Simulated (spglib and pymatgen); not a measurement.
## Pd in P6₃/mmc

Space group P6₃/mmc (No. 194); a = b = 2.7626 Å, c = 9.1184 Å, α = β = 90.00°, γ = 120.00°

```csv
atom,site,symmetry,x,y,z
Pd,2a,-3m.,0.0000,0.0000,0.0000
Pd,2c,-6m2,0.3333,0.6667,0.2500
```

In the conventional cell, repeated periodically, the Pd atom at (0.0000, 0.0000, 0.0000) of the first cell is removed; no atom relaxes.

What space group results, and how do the sites split?

Trigonal, point group -3m (order 12, from 24), Pearson symbol hP3. Geometry alone; nothing is said of energy. Sites in one of the equivalent settings:

Space group P-3m1 (No. 164); a = b = 2.763 Å, c = 9.118 Å, α = β = 90.00°, γ = 120.00°

| atom | site | symmetry | x | y | z |
|---|---|---|---|---|---|
| Pd | 1b | -3m. | 0.0000 | 0.0000 | 0.5000 |
| Pd | 2d | 3m. | 0.3333 | 0.6667 | 0.2500 |

Coordinates from mp-1186427 of the Materials Project (computed, not measured). Worked out with spglib and pymatgen to 0.01 Å.
